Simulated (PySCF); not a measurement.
Gas-phase reaction: 2 SnF3 + 2 H2 → 2 SnH2 + 3 F2

Computed with PySCF and rigid-rotor harmonic-oscillator thermochemistry at 1 bar. † marks an energy on the PBE0/def2-TZVP geometry and frequencies; other levels use their own. Open shells (unrestricted): SnF3 (multiplicity 2); the rest are closed-shell singlets. Sn: scalar-relativistic def2 core potential, no spin-orbit coupling. SnF3, SnH2: computed as isolated molecules; such fragments, hydroxides, amides, oligomers or adducts are transient or little studied in the gas.

r2SCAN/def2-TZVP† gives ΔH°(298 K) = 1909 kJ.

### Question
What do PBE/def2-SVP, LDA/def2-TZVP†, ωB97M-V/def2-TZVP† give?

### Answer
PBE/def2-SVP: 1700 kJ; LDA/def2-TZVP†: 1841 kJ; ωB97M-V/def2-TZVP†: 1860 kJ. For scale, ΔH°(298 K) is 1909 kJ at this level, 1860 kJ at ωB97M-V/def2-TZVP†, and runs from 1700 to 2004 kJ over the 17 levels computed.
